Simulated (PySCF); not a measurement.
Gas-phase reaction: SiCl3NH2 + 5 HCl = NH3 + 4 Cl2 + SiH4

Computed with PySCF and rigid-rotor harmonic-oscillator thermochemistry at 1 bar. † marks an energy on the PBE0/def2-TZVP geometry and frequencies; other levels use their own. MP2 and CCSD(T) freeze the core. 6-31G* has spherical d functions here. All species are closed-shell singlets. SiCl3NH2: computed as isolated molecules; such fragments, hydroxides, amides, oligomers or adducts are transient or little studied in the gas. MP2 isn't extrapolated to the basis-set limit. CCSD(T) isn't extrapolated to the basis-set limit.

| level | ΔH°(298 K), kJ |
|---|---|
| BLYP/def2-TZVP† | 927 |
| CCSD(T)/def2-TZVPP† | 1064 |
| HF/6-31G* | ___ |
| HF/def2-TZVP† | ___ |
| MP2/def2-SVP† | ___ |
| PBE/def2-SVP | 999 |
| PBE0/def2-QZVP† | 1019 |
| PBE0/def2-SVP† | ___ |
| PBE0/def2-TZVP | 1014 |
| ωB97X-V/def2-TZVP† | 1033 |

**Question.** What belongs in the gaps?

**Answer.** 
- HF/6-31G*, ΔH°(298 K), kJ: 1076
- HF/def2-TZVP†, ΔH°(298 K), kJ: 1075
- MP2/def2-SVP†, ΔH°(298 K), kJ: 1154
- PBE0/def2-SVP†, ΔH°(298 K), kJ: 1074
